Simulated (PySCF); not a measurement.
Gas-phase reaction: 4 BO → B₂O₃ + B₂O

Energies from PySCF, thermal terms from the rigid-rotor harmonic-oscillator model, ideal gas at 1 bar. 'Table' is the NASA 1993 thermochemical table (part measured, part estimated). After a fit of one offset per element over all species, the range-separated, M06-2X, PBE0/def2-QZVP and CCSD(T)/def2-TZVPP enthalpies, where run, lie to one side of the table for BO (+18 kJ/mol), B₂O (+77 kJ/mol): a fault of the table's entry, another state or a shared error of the levels is possible; this was not checked at source. † marks an energy on the PBE0/def2-TZVP geometry and frequencies. MP2 freezes the core. Open shells (unrestricted): BO (multiplicity 2); the rest are closed-shell singlets. B3LYP is the form with VWN-RPA correlation. MP2 isn't extrapolated to the basis-set limit. Strong static correlation: B₂O. The table's entry may be an old estimate for BO, B₂O₃, B₂O (not checked at source).

B3LYP/def2-TZVP† gives ΔH°(298 K) = -690.8 kJ.

What does MP2/def2-SVP† give, and where does the table lie?

MP2/def2-SVP†: -627.4 kJ. Table: -739.7 kJ.
